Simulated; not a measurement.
## Y2NF2 monolayer: from the cell to its phonons

How does Y2NF2 monolayer vibrate, and is this structure a minimum?

Method: DFT PBE, scalar-relativistic, plane waves, PAW; PAW set soft_1.

### 1. The structure

The cell holds 5 atoms: 1 N, 2 Y and 2 F. Cell: a = 3.600 Å, b = 3.600 Å, c = 20.000 Å, α = 90.0°, β = 90.0°, γ = 120.0°. Vacuum lies along c.

As a file:

```
N Y F
1.0
     3.60000    0.00000    0.00000
    -1.80000    3.11769    0.00000
     0.00000    0.00000   20.00000
N Y F
1 2 2
Direct
  0.00000 0.00000 0.50000
  0.33333 0.66667 0.56000
  0.66667 0.33333 0.44000
  0.66667 0.33333 0.61750
  0.33333 0.66667 0.38250
```

### 2. Coarse relaxation

A rough relaxation comes first, because large forces or stress need no tight tolerances yet.

The program solves this slab on a cell height of its own, 33.2 Å, in place of the one typed.

File input.yaml:

```yaml
crystal:
  lattice:
    - [3.6, 0.0, 0.0]
    - [-1.8, 3.11769, 0.0]
    - [0.0, 0.0, 20.0]
  atoms:
    - { symbol: "N", position: [0.0, 0.0, 0.5] }
    - { symbol: "Y", position: [0.333333, 0.666667, 0.56] }
    - { symbol: "Y", position: [0.666667, 0.333333, 0.44] }
    - { symbol: F, position: [0.666667, 0.333333, 0.6175] }
    - { symbol: F, position: [0.333333, 0.666667, 0.3825] }
  periodic: [true, true, false]
kpoints:
  mp_grid: { grid: [6, 6, 1] }
hamiltonian:
  xc: pbe
  pseudopotentials: { kind: paw, paw: { folder: soft_1 } }
scf:
  occupations: { method: gaussian, width: 0.1 }
output:
  forces: true
  stress: true
  eigenvalues: true
relax:
  adjacent_minimum: "off"
  f_tol: 0.05
  max_steps: 80
  cell: { stress_2d_tol: 0.02 }
```

Run with:

```sh
$ dft run input.yaml --threads 8 --pin off --max-ram 16384MiB --backend cpu --events-out ev --progress --plain --runs-dir out
```

Numbers of over 12 decimals in the logs are rounded to 6 here.

Log:

```text
[...]
cell:  # Å, volume = 345.6263 Å³
    - [3.467121, 0, 0]
    - [-1.733561, 3.002615, 0]
    - [0, 0, 33.2]
  atoms:
    - { symbol: N, position: [0, 0, 0.301205] }
    - { symbol: Y, position: [0.333333, 0.666667, 0.341247] }
    - { symbol: Y, position: [0.666667, 0.333333, 0.261162] }
    - { symbol: F, position: [0.666667, 0.333333, 0.378846] }
    - { symbol: F, position: [0.333333, 0.666667, 0.223564] }
[key lines of the parts left out:]
SCF converged after 6 iterations
Free energy (F): -9706.569299 eV
Fermi energy:    -3.193699 eV
P = ½ c Tr σ = -0.0016 N/m
```

Elapsed: 8.5 s, on 8 threads of Arm Neoverse V2, shared host; peak memory 0.73 GiB.

This run has no spin polarisation although its electron count is odd.

Step by step:

```tsv
step	energy less that of the first step (eV)	largest force component (eV/Å)	volume (Å³)
1	0.0000	1.5766	372.63
2	-0.1351	1.8198	363.89
3	-0.3554	0.2985	350.16
4	-0.3720	0.0918	348.85
5	-0.3757	0.0132	346.40
6	-0.3759	0.0008	346.11
7*	-0.3713	0.0006	346.11
8	-0.3715	0.0004	345.63
9*	-0.3713	0.0004	345.63
```

Relaxation steps marked * repeat the geometry before them on a plane-wave basis chosen anew for their cell, so energy and pressure can jump there.

Forces are held to the 12 operations that the run works with; a distortion that breaks them can't arise in this run.

```tsv
cell as run	before	after	change
a (Å)	3.600	3.467	-3.7 %
b (Å)	3.600	3.467	-3.7 %
```

The atoms that moved most (Å, along periodic axes as changes of fractional coordinates times the final cell, across vacuum about the mean position):

```tsv
atom	dx	dy	dz	length
F4	0.000	0.000	0.228	0.228
F5	0.000	0.000	-0.228	0.228
Y3	0.000	0.000	-0.129	0.129
Y2	0.000	0.000	0.129	0.129
```

Final coordinates:

```xyz
5
Lattice="3.4671 0.0000 0.0000 -1.7336 3.0026 0.0000 0.0000 0.0000 33.2000" Properties=species:S:1:pos:R:3
N     0.0000    0.0000   10.0000
Y     0.0000    2.0017   11.3294
Y     1.7336    1.0009    8.6706
F     1.7336    1.0009   12.5777
F     0.0000    2.0017    7.4223
```

Numbers from this step:

* gap on the k-mesh: 0 eV
* area per atom: 2.082 Å²

The relaxation ends with a largest force component of 4.2e-4 eV/Å.

### 3. Bringing the structure to rest

The cell and atoms are relaxed, since residual forces and stress would shift the frequencies.

File input.yaml:

```yaml
crystal:
  lattice:
    - [3.4671214969, 0.0, 0.0]
    - [-1.7335607484, 3.0026152943, 0.0]
    - [0.0, 0.0, 33.2]
  atoms:
    - { symbol: "N", position: [0.0, 0.0, 0.3012048193] }
    - { symbol: "Y", position: [0.3333333333, 0.6666666667, 0.3412472126] }
    - { symbol: "Y", position: [0.6666666667, 0.3333333333, 0.261162426] }
    - { symbol: F, position: [0.6666666667, 0.3333333333, 0.3788460499] }
    - { symbol: F, position: [0.3333333333, 0.6666666667, 0.2235635887] }
  periodic: [true, true, false]
kpoints:
  mp_grid: { grid: [12, 12, 1] }
hamiltonian:
  xc: pbe
  pseudopotentials: { kind: paw, paw: { folder: soft_1 } }
scf:
  occupations: { method: gaussian, width: 0.1 }
output:
  forces: true
  stress: true
  eigenvalues: true
  write_density: true
  write_potential: true
  elf: true
  volumetric_format: npy
relax:
  adjacent_minimum: "off"
  f_tol: 0.005
  max_steps: 80
  cell: { stress_2d_tol: 0.02 }
```

Log:

```text
[...]
Crystal: 5 atoms, lattice volume = 345.626 Å³
Basis set: ecut = 420 eV, 6741 PW (Γ), exchange–correlation on 48×48×450 points (8 copies of the dense FFT grid, shifted against one another)
Bands: 26, of which v1, the nominal top of the filled ones, is band 21 counted from 1 (20 counted from 0)
Symmetry: 12 space group operations
[...]
k-points: 19 of 144
[...]
SCF iter   1: F=—  HF=-9711.269714 eV  |F-HF|=—  |Δ(HF+E_count)|=         —  Δρ=5.84e-2  dr2=1.77e1  ethr=3.10e-3  ⟨swp⟩=11.5  Hψ=3470  notcnv=0
[...]
SCF iter  12: F=-9706.594980 eV  HF=-9706.594980 eV  |F-HF|=2.18e-10  |Δ(HF+E_count)|=   3.92e-9  Δρ=1.65e-7  dr2=1.05e-10  ethr=2.41e-12  ⟨swp⟩=9.3  Hψ=3833  notcnv=0
SCF 1 converged in 12 iterations: F = -9706.594980 eV  dr2 = 1.05e-10
[...]
relax step   1: F+E_penalty+E_count = -9706.59497989 eV  Δ(F+E_penalty+E_count) = +0.000e0 eV  max|allowed force component| = 8.865e-3 eV/Å  Δτ_max = 0.0000 Å  P = -0.143 N/m  Ω = 345.626 Å³  fix = [c, alpha, beta]  reactions: c -0.000 N/m  (12 SCF iters, dr2 threshold 1.00e-7 eV, accepted)
Crystal: 5 atoms, lattice volume = 344.478 Å³
Basis set: ecut = 420 eV, 6729 PW (Γ), exchange–correlation on 48×48×450 points (8 copies of the dense FFT grid, shifted against one another)
[...]
SCF iter   6: F=-9706.595007 eV  HF=-9706.595007 eV  |F-HF|=8.63e-9  |Δ(HF+E_count)|=   3.84e-8  Δρ=1.22e-6  dr2=4.42e-9  ethr=5.42e-11  ⟨swp⟩=18.6  Hψ=5115  notcnv=0
SCF 2 converged in 6 iterations: F = -9706.595007 eV  dr2 = 4.42e-9
relax step   2: F+E_penalty+E_count = -9706.59500653 eV  Δ(F+E_penalty+E_count) = -2.664e-5 eV  max|allowed force component| = 6.555e-2 eV/Å  Δτ_max = 0.0110 Å  P = +0.023 N/m  Ω = 344.478 Å³  energy of the carried Pulay correction = +3.664e-4 eV  fix = [c, alpha, beta]  (6 SCF iters, dr2 threshold 2.22e-8 eV, rejected (line search))
Crystal: 5 atoms, lattice volume = 345.152 Å³
[...]
SCF iter  10: F=-9706.595232 eV  HF=-9706.595232 eV  |F-HF|=3.09e-11  |Δ(HF+E_count)|=  2.91e-11  Δρ=1.87e-8  dr2=8.97e-13  ethr=1.00e-12  ⟨swp⟩=11.7  Hψ=3918  notcnv=0
SCF 3 converged in 10 iterations: F = -9706.595232 eV  dr2 = 8.97e-13
relax step   3: F+E_penalty+E_count = -9706.59523172 eV  Δ(F+E_penalty+E_count) = -2.518e-4 eV  max|allowed force component| = 7.682e-3 eV/Å  Δτ_max = 0.0032 Å  P = -0.049 N/m  Ω = 345.152 Å³  energy of the carried Pulay correction = +1.514e-4 eV  fix = [c, alpha, beta]  reactions: c -0.000 N/m  (10 SCF iters, accepted)
[...]
relax step   4: F+E_penalty+E_count = -9706.59528737 eV  Δ(F+E_penalty+E_count) = -5.564e-5 eV  max|allowed force component| = 5.154e-4 eV/Å  Δτ_max = 0.0003 Å  P = -0.000 N/m  Ω = 345.006 Å³  energy of the carried Pulay correction = +1.979e-4 eV  fix = [c, alpha, beta]  reactions: c -0.000 N/m  (5 SCF iters, dr2 threshold 3.69e-9 eV, accepted)
[...]
SCF iter   6: F=-9706.595118 eV  HF=-9706.595118 eV  |F-HF|=1.64e-11  |Δ(HF+E_count)|=  1.09e-11  Δρ=2.38e-8  dr2=1.35e-12  ethr=1.00e-12  ⟨swp⟩=14.5  Hψ=3306  notcnv=0
SCF 5 converged in 6 iterations: F = -9706.595118 eV  dr2 = 1.35e-12
relax step   5: F+E_penalty+E_count = -9706.59511837 eV  Δ(F+E_penalty+E_count) = +1.690e-4 eV  max|allowed force component| = 5.309e-4 eV/Å  Δτ_max = 0.0000 Å  P = -0.005 N/m  Ω = 345.006 Å³  fix = [c, alpha, beta]  reactions: c -0.000 N/m  stress off target by 5.13e-3 N/m on what of the cell is left free  SCF on the basis re-selected at this cell (its energy is not comparable with the rows above)  (6 SCF iters)
[...]
WARN: The output density's exchange-correlation potential varies sharply where the density is thin. Do not read a vacuum level from v_tot or v_xc, or from such a field of the output density. On a cell that repeats whose density bears no net charge and no dipole along the vacuum's axis use v_es (v_loc + v_h of the components); under efield.dipole_correction with no amplitude use v_es + v_field, which holds any externa [...]
SCF converged after 6 iterations
Free energy (F): -9706.595118 eV
[...]
Internal energy: -9706.590009 eV  (E = F + TS)
E sigma→0 (E₀):  -9706.592564 eV
Entropy (-TS):   -0.005109 eV (-1.022 meV/atom)
Fermi energy:    -3.179791 eV
[...]
--- Forces (eV/Å), atoms counted from 1 ---
  atom   1  N      0.00000000     0.00000000     0.00000000
  atom   2  Y     -0.00000000     0.00000000     0.00053095
  atom   3  Y     -0.00000000    -0.00000000    -0.00053095
  atom   4  F      0.00000000    -0.00000000    -0.00016627
  atom   5  F     -0.00000000     0.00000000     0.00016627
  max |Σ_I F_I| component: 2.02e-18 eV/Å
--- 2D stress c σ (N/m, compression-positive) ---
       -0.005127      -0.000000       0.000000
       -0.000000      -0.005127       0.000000
        0.000000       0.000000      -0.000000
  P = ½ c Tr σ = -0.0051 N/m
--- Band table (eV; the first three rows and the last of 19) ---
  k-point 0: bands = [... 17 lower, -7.6273, -6.7281, -6.7281, -2.0714, -1.7791 (-1.7791°), -1.7791 (-1.7791°), -1.7180 (-1.7180°), -1.3977, ... 1 higher]
  k-point 1: bands = [... 17 lower, -7.5659, -6.8627, -6.7428, -2.1098, -1.8703 (-1.8703°), -1.6875 (-1.6875°), -1.6455 (-1.6455°), -1.2545, ... 1 higher]
  k-point 2: bands = [... 17 lower, -7.4315, -7.1444, -6.7734, -2.6876, -1.6655, -1.3083 (-1.3083°), -1.2603 (-1.2603°), -1.0134, ... 1 higher]
  k-point 18: bands = [... 17 lower, -7.4667, -7.4667, -7.0404, -1.8629, -1.4392, -1.4392, -0.2950, 0.7707, ... 1 higher]
  ° read free of the cell's end (the report's vacuum.weakly_bound_levels)
--- Relaxed structure (4 steps of the walk, 3 accepted, 1 SCFs on fresh bases) ---
[...]
cell:  # Å, volume = 345.0060 Å³
    - [3.464009, -2.8841509233509316e-11, 0]
    - [-1.732004, 2.999920, 0]
    - [0, 0, 33.2]
  atoms:
    - { symbol: N, position: [0, 0, 0.3012048193] }
    - { symbol: Y, position: [0.333333, 0.666667, 0.341288] }
    - { symbol: Y, position: [0.666667, 0.333333, 0.261121] }
    - { symbol: F, position: [0.666667, 0.333333, 0.378943] }
    - { symbol: F, position: [0.333333, 0.666667, 0.223467] }
```

Run time: 10 s. Hardware: 8 threads; peak memory 0.95 GiB; 74 s of CPU time.

Little changed from the start: no atom moved by 0.005 Å and no cell edge by 0.1 %.

This step gave:

- area per atom: 2.078 Å²

ELF in the ac plane at fractional y = 0.333, with atoms of Y and F within 0.2 Å of it. It is the smooth field of the valence electrons, not physical close to the nuclei.

Ten even steps from '_' (0.00) to '@' (0.78), each cell a mean:
```
____________________________
____________________________
____________________________
____________________________
____________________________
____________________________
____________________________
____________________________
____________________________
____________________________
____________________________
____________________________
____________________________
______________..........____
::______..==##%%@@%%%%@@%%++
..::----::..::==++++++++--..
==++++++==--::::::::::::::::
..::--::..--##@@@@%%@@@@%%++
::==++==--..::--==++++==::..
__........__________________
____________________________
____________________________
____________________________
____________________________
```
Columns run along a (3.5 Å), rows up along c (33.2 Å). Atoms in or near the plane, at fractional coordinates: Y at (0.67, 0.26), F at (0.67, 0.38).

Valence density in the ac plane at fractional y = 0.333, with atoms of Y and F within 0.2 Å of it. It is the smooth field of the valence electrons, not physical close to the nuclei.

Values in units of 1e0 e/Å³, 24 rows by 14 columns, each cell a mean:
```
0.0 0.0 0.0 0.0 0.0 0.0 0.0 0.0 0.0 0.0 0.0 0.0 0.0 0.0
0.0 0.0 0.0 0.0 0.0 0.0 0.0 0.0 0.0 0.0 0.0 0.0 0.0 0.0
0.0 0.0 0.0 0.0 0.0 0.0 0.0 0.0 0.0 0.0 0.0 0.0 0.0 0.0
0.0 0.0 0.0 0.0 0.0 0.0 0.0 0.0 0.0 0.0 0.0 0.0 0.0 0.0
0.0 0.0 0.0 0.0 0.0 0.0 0.0 0.0 0.0 0.0 0.0 0.0 0.0 0.0
0.0 0.0 0.0 0.0 0.0 0.0 0.0 0.0 0.0 0.0 0.0 0.0 0.0 0.0
0.0 0.0 0.0 0.0 0.0 0.0 0.0 0.0 0.0 0.0 0.0 0.0 0.0 0.0
0.0 0.0 0.0 0.0 0.0 0.0 0.0 0.0 0.0 0.0 0.0 0.0 0.0 0.0
0.0 0.0 0.0 0.0 0.0 0.0 0.0 0.0 0.0 0.0 0.0 0.0 0.0 0.0
0.0 0.0 0.0 0.0 0.0 0.0 0.0 0.0 0.0 0.0 0.0 0.0 0.0 0.0
0.0 0.0 0.0 0.0 0.0 0.0 0.0 0.0 0.0 0.0 0.0 0.0 0.0 0.0
0.0 0.0 0.0 0.0 0.0 0.0 0.0 0.0 0.0 0.0 0.0 0.0 0.0 0.0
0.0 0.0 0.0 0.0 0.0 0.0 0.0 0.0 0.0 0.0 0.0 0.0 0.0 0.0
0.0 0.0 0.0 0.0 0.0 0.0 0.0 0.0 0.0 0.0 0.0 0.0 0.0 0.0
0.1 0.0 0.0 0.0 0.1 0.1 0.4 1.4 3.8 5.9 4.9 2.2 0.7 0.2
0.2 0.3 0.3 0.3 0.2 0.2 0.2 0.6 1.2 1.8 1.5 0.8 0.4 0.2
0.3 0.3 0.4 0.4 0.3 0.2 0.2 0.2 0.2 0.2 0.2 0.2 0.2 0.2
0.2 0.2 0.2 0.2 0.2 0.4 0.9 2.1 2.8 2.8 2.8 2.4 1.5 0.6
0.1 0.2 0.2 0.2 0.1 0.1 0.2 0.4 0.7 0.8 0.7 0.5 0.3 0.2
0.0 0.0 0.0 0.0 0.0 0.0 0.0 0.0 0.0 0.0 0.0 0.0 0.0 0.0
0.0 0.0 0.0 0.0 0.0 0.0 0.0 0.0 0.0 0.0 0.0 0.0 0.0 0.0
0.0 0.0 0.0 0.0 0.0 0.0 0.0 0.0 0.0 0.0 0.0 0.0 0.0 0.0
0.0 0.0 0.0 0.0 0.0 0.0 0.0 0.0 0.0 0.0 0.0 0.0 0.0 0.0
0.0 0.0 0.0 0.0 0.0 0.0 0.0 0.0 0.0 0.0 0.0 0.0 0.0 0.0
```
Columns run along a (3.5 Å), rows up along c (33.2 Å). Atoms in or near the plane, at fractional coordinates: Y at (0.67, 0.26), F at (0.67, 0.38).

Electrostatic potential energy in the ac plane at fractional y = 0.333, with atoms of Y and F within 0.2 Å of it. With pseudopotentials it is smooth inside the atoms' cores, unlike the true potential.

Values in eV, 24 rows by 14 columns, each cell a mean:
```
  0   0   0   0   0   0   0   0   0   0   0   0   0   0
  0   0   0   0   0   0   0   0   0   0   0   0   0   0
  0   0   0   0   0   0   0   0   0   0   0   0   0   0
  0   0   0   0   0   0   0   0   0   0   0   0   0   0
  0   0   0   0   0   0   0   0   0   0   0   0   0   0
  0   0   0   0   0   0   0   0   0   0   0   0   0   0
  0   0   0   0   0   0   0   0   0   0   0   0   0   0
  0   0   0   0   0   0   0   0   0   0   0   0   0   0
  0   0   0   0   0   0   0   0   0   0   0   0   0   0
  0   0   0   0   0   0   0   0   0   0   0   0   0   0
  0   0   0   0   0   0   0   0   0   0   0   0   0   0
  0   0   0   0   0   0   0   0   0   0   0   0   0   0
  0   0   0   0   0   0   0   0   0   0   0   0   0   0
  0   0   0   0   0   0   0   0   0   0   0   0   0   0
 -2  -2  -2  -2  -2  -2  -3 -14 -18 -20 -19 -16  -7  -2
-10 -13 -14 -14 -11  -8  -6  -8 -11 -12 -12 -10  -7  -7
 -5  -6  -6  -6  -5  -5  -5  -6  -7  -7  -7  -6  -5  -5
 -9  -5  -4  -4  -7 -14 -24 -29 -30 -30 -30 -29 -27 -19
 -4  -3  -3  -3  -4  -5  -9 -13 -15 -16 -16 -14 -11  -7
  0   0   0   0   0   0  -1  -1  -1  -1  -1  -1  -1   0
  0   0   0   0   0   0   0   0   0   0   0   0   0   0
  0   0   0   0   0   0   0   0   0   0   0   0   0   0
  0   0   0   0   0   0   0   0   0   0   0   0   0   0
  0   0   0   0   0   0   0   0   0   0   0   0   0   0
```
Columns run along a (3.5 Å; values clipped at the 3rd and 97th percentile), rows up along c (33.2 Å). Atoms in or near the plane, at fractional coordinates: Y at (0.67, 0.26), F at (0.67, 0.38).

### 4. Relaxing to small forces for the phonons

Phonons need a cell at rest on their own settings, so the relaxation is repeated with tight tolerances on forces and stress on the k mesh and occupations of the first response run.

File input.yaml:

```yaml
crystal:
  lattice:
    - [3.4640087244, 0.0, 0.0]
    - [-1.7320043622, 2.9999195543, 0.0]
    - [0.0, 0.0, 33.2]
  atoms:
    - { symbol: "N", position: [0.0, 0.0, 0.3012048193] }
    - { symbol: "Y", position: [0.3333333333, 0.6666666667, 0.3412883576] }
    - { symbol: "Y", position: [0.6666666667, 0.3333333333, 0.261121281] }
    - { symbol: F, position: [0.6666666667, 0.3333333333, 0.3789428992] }
    - { symbol: F, position: [0.3333333333, 0.6666666667, 0.2234667394] }
  periodic: [true, true, false]
kpoints:
  mp_grid: { grid: [12, 12, 1] }
hamiltonian:
  xc: pbe
  pseudopotentials: { kind: paw, paw: { folder: soft_1 } }
scf:
  occupations: { method: methfessel_paxton, width: 0.2 }
output:
  forces: true
  stress: true
  eigenvalues: true
relax:
  adjacent_minimum: "off"
  f_tol: 0.001
  max_steps: 60
  cell: { stress_2d_tol: 0.002 }
```

Log:

```text
[...]
Crystal: 5 atoms, lattice volume = 345.006 Å³
Basis set: ecut = 420 eV, 6729 PW (Γ), exchange–correlation on 48×48×450 points (8 copies of the dense FFT grid, shifted against one another)
Bands: 26, of which v1, the nominal top of the filled ones, is band 21 counted from 1 (20 counted from 0)
Symmetry: 12 space group operations
[...]
k-points: 19 of 144
[...]
cell:  # Å, volume = 344.9636 Å³
    - [3.463796, 0.0, 0]
    - [-1.731898, 2.999735, 0]
    - [0, 0, 33.2]
  atoms:
    - { symbol: N, position: [0, 0, 0.3012048193] }
    - { symbol: Y, position: [0.333333, 0.666667, 0.341291] }
    - { symbol: Y, position: [0.666667, 0.333333, 0.261118] }
    - { symbol: F, position: [0.666667, 0.333333, 0.378946] }
    - { symbol: F, position: [0.333333, 0.666667, 0.223463] }
[key lines of the parts left out:]
SCF converged after 7 iterations
Free energy (F): -9706.591480 eV
Fermi energy:    -3.161176 eV
P = ½ c Tr σ = 0.0003 N/m
```

Elapsed: 9.6 s, on 8 threads; peak memory 0.94 GiB.

Little changed from the start: no atom moved by 0.005 Å and no cell edge by 0.1 %.

The largest force component left is 0.33 meV/Å, within the tolerances set.

(Continued in part 2 of 2.)

[Logs are printed without paths, hosts, clocks, repeated set-up lines and the standing remarks that a program may print on its own settings, such as how far it seeks lower states.]

[Hosts, paths, dates, database ids (printed as entryN), source tags and the programs' standing remarks are cut or masked in the printed files.]
